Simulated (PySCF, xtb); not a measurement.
C4H4BrF, SMILES C(=CF)=C(Br)C.

Harmonic wavenumbers (cm⁻¹) from xtb 6.7.1 with GFN2-xTB at its own minimum, in rising order: 85, 126, 155, 251, 266, 357, 382, 521, 580, 759, 898, 1025, 1055, 1072, 1202, 1391, 1420, 1451, 1465, 2054, 3008, 3022, 3043, 3046.

What does PySCF with r2SCAN-D4/def2-SVP give at its own minimum? (The exact figures need the calculation; the answer reports its results.)

92, 127, 193, 268, 287, 386, 428, 558, 638, 826, 908, 1028, 1073, 1112, 1266, 1373, 1428, 1436, 1474, 2070, 3038, 3131, 3161, 3175. Paired by order, the mean absolute difference is 38 cm⁻¹ and the zero-point energies are 40.9 and 42.1 kcal/mol.
